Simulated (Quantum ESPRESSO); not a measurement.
Quantum ESPRESSO run on a (001) slab of KCl (cut from a parent of space group no. 225; 4 atoms in the cell): self-consistent single point.

Computed with PBE, PseudoDojo standard norm-conserving (PBE) pseudopotentials (plane waves; Quantum ESPRESSO).

The change in words: vacuum of 8 angstrom (first run: 14 Å); tstress: true → default; tefield: default → true; dipfield: default → true; edir: default → 3; emaxpos: default → 0.97; eopreg: default → 0.05; and 1 further keys. Reference geometry:
```
CELL_PARAMETERS angstrom
      4.43436     0.00000     0.00000
     -4.43436     4.43436     0.00000
      0.00000     0.00000    17.13550
ATOMIC_POSITIONS crystal
  Cl 0.00000 0.50000 0.59149
  Cl 0.00000 0.00000 0.40851
  K  0.00000 0.00000 0.59149
  K  0.00000 0.50000 0.40851
```

Reference input (self-consistent single point, DFT, PBE, plane waves, PseudoDojo standard norm-conserving (PBE) pseudopotentials): ecutwfc = 75 Ry; occupations = smearing; smearing = fd; degauss = 0.00147 Ry; mixing_mode = local-TF; potentials = {Cl: Cl.upf, K: K.upf}; K_POINTS = automatic 4 4 1 0 0 0; conv_thr = 1e-08 Ry; mixing_beta = 0.3. This run's input differs from it in these lines:

```diff
@@ -6,3 +6,4 @@
    tprnfor = .true.
-   tstress = .true.
+   tefield = .true.
+   dipfield = .true.
 /
@@ -16,2 +17,6 @@
    degauss = 0.00147
+   edir = 3
+   emaxpos = 0.970
+   eopreg = 0.05
+   eamp = 0.0
 /
@@ -26,6 +31,6 @@
 ATOMIC_POSITIONS crystal
-Cl    0.00000000    0.50000000    0.59149100
-Cl    0.00000000    0.00000000    0.40850900
-K     0.00000000    0.00000000    0.59149100
-K     0.00000000    0.50000000    0.40850900
+Cl    0.00000000    0.50000000    0.64078800
+Cl    0.00000000    0.00000000    0.35921200
+K     0.00000000    0.00000000    0.64078800
+K     0.00000000    0.50000000    0.35921200
 K_POINTS automatic
@@ -35,3 +40,3 @@
   -4.43435900     4.43435900     0.00000000
-   0.00000000     0.00000000    17.13549600
+   0.00000000     0.00000000    11.13548700
```

Log, with long lists cut:

```
     Self-consistent Calculation

     iteration #  1     ecut=    75.00 Ry     beta= 0.30

     Threshold (ethr) on eigenvalues was too large:
     Diagonalizing with lowered threshold

     Adding external electric field

     Computed dipole along edir(3) :
        Dipole                0.0267 Ry au,          0.0678 Debye
        Dipole field          0.0002 Ry au,

        Potential amp.       -0.0091 Ry
        Total length         19.9909 bohr

     total energy              =    -186.41854904 Ry
     estimated scf accuracy    <       0.21473216 Ry

     iteration #  2     ecut=    75.00 Ry     beta= 0.30

   [... lines left out ...]
        Dipole                0.0003 Ry au,          0.0007 Debye
        Dipole field          0.0000 Ry au,

        Potential amp.       -0.0001 Ry
        Total length         19.9909 bohr

     total energy              =    -186.37330521 Ry
     estimated scf accuracy    <       0.00000003 Ry

     iteration # 17     ecut=    75.00 Ry     beta= 0.30

     Adding external electric field

     Computed dipole along edir(3) :
        Dipole                0.0004 Ry au,          0.0010 Debye
        Dipole field          0.0000 Ry au,

        Potential amp.       -0.0001 Ry
        Total length         19.9909 bohr
     End of self-consistent calculation

     the Fermi energy is     1.5764 ev

!    total energy              =    -186.37330526 Ry
     estimated scf accuracy    <          1.3E-09 Ry
     smearing contrib. (-TS)   =       0.00000000 Ry
     internal energy E=F+TS    =    -186.37330526 Ry

     electric field correction =       0.00000000 Ry

     convergence has been achieved in  17 iterations

     Forces acting on atoms (cartesian axes, Ry/au):

     atom    1 type  1   force =     0.00000016    0.00000016    0.00271721
     atom    2 type  1   force =     0.00000007   -0.00000004   -0.00270732
     atom    3 type  2   force =    -0.00000046   -0.00000018   -0.00100983
     atom    4 type  2   force =     0.00000023    0.00000007    0.00099993

     Total force =     0.004091     Total SCF correction =     0.000024

   JOB DONE.
```

The run converged in 17 iterations. Against the reference run the free energy is nearly the same (within 1 meV/atom), the largest force hardly changes (0.069 to 0.070 eV/Å) and the gap on the mesh goes from 4.893 to 4.686 eV.

The starting cell has typed, rounded lattice constants, without a prior relaxation at this level. The slab is cut from that crystal, and its faces are unrelaxed. Its lattice was rescaled by up to half a per cent. Spin polarisation is off, though cut faces can carry moments; a gap of a slab can lie between surface states.

Cost on one core of a shared machine: roughly 60 s.
